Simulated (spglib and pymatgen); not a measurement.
Simulated powder pattern, Co Kα, λ = 1.79026 Å (kinematic, ideal powder, no thermal factors, no anomalous dispersion; the 14 strongest lines at most, above 1 %, up to 2θ = 90°):

| 2θ (°) | I/Imax (%) |
|---|---|
| 17.88 | 7.7 |
| 25.40 | 1.7 |
| 31.24 | 1.8 |
| 36.22 | 100 |
| 40.68 | 2.9 |
| 44.76 | 4.5 |
| 48.57 | 2.0 |
| 52.16 | 26 |
| 55.59 | 1.6 |
| 65.16 | 37 |
| 68.17 | 1.6 |
| 76.89 | 16 |
| 88.08 | 18 |

To which candidate does the pattern belong?
A) BaHo2ZnO5, Pnma (No. 62), a = 12.4001 Å, b = 5.7419 Å, c = 7.1228 Å, α = β = γ = 90.00°
B) BaHo2CoO5, Pnma (No. 62), a = 12.3300 Å, b = 5.7412 Å, c = 7.1078 Å, α = β = γ = 90.00°
C) Ba4Ho(CuO3)3, Pm-3n (No. 223), a = b = c = 8.1442 Å, α = β = γ = 90.00°

C, Ba4Ho(CuO3)3, Pm-3n (No. 223), a = b = c = 8.1442 Å, α = β = γ = 90.00°

Other candidates: BaHo2ZnO5, DFT-relaxed, Materials Project mp-6501; BaHo2CoO5, DFT-relaxed, Materials Project mp-505037.

The structure is the DFT-relaxed one (GGA, GGA+U or r2SCAN) of Materials Project entry mp-1214501. Worked out with spglib and pymatgen to 0.01 Å.
